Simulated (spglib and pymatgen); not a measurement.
**Tl$_{2}$Te$_{3}$: a form to analyse**

```
CELL_PARAMETERS angstrom
      6.04840    -3.40855     0.00000
      6.04840     3.40855     0.00000
     -5.59308     0.00000     8.83573
ATOMIC_POSITIONS crystal
  Tl 0.42331 0.25555 0.70428
  Tl 0.25555 0.42331 0.20428
  Tl 0.75603 0.76603 0.95534
  Tl 0.76603 0.75603 0.45534
  Te 0.26265 0.80223 0.98145
  Te 0.80223 0.26265 0.48145
  Te 0.13447 0.04625 0.25248
  Te 0.04625 0.13447 0.75248
  Te 0.41201 0.69149 0.59545
  Te 0.69149 0.41201 0.09545
```

**Question.** Write the same structure as an XYZ file.

**Answer.** 
```xyz
10
Lattice="6.0484 -3.4086 0.0000 6.0484 3.4086 0.0000 -5.5931 0.0000 8.8357" Properties=species:S:1:pos:R:3 pbc="T T T"
Tl     0.1669    -0.5718     6.2228
Tl     2.9635     0.5718     1.8050
Tl     3.8627     0.0341     8.4411
Tl     6.6593    -0.0341     4.0233
Te     0.9515     1.8392     8.6718
Te     3.7480    -1.8392     4.2540
Te    -0.3191    -0.3007     2.2308
Te    -3.1156     0.3007     6.6487
Te     3.3440     0.9526     5.2612
Te     6.1405    -0.9526     0.8434
```

Coordinates from mp-680731 of the Materials Project (computed, not measured). Analysis: spglib and pymatgen, 0.01 Å.
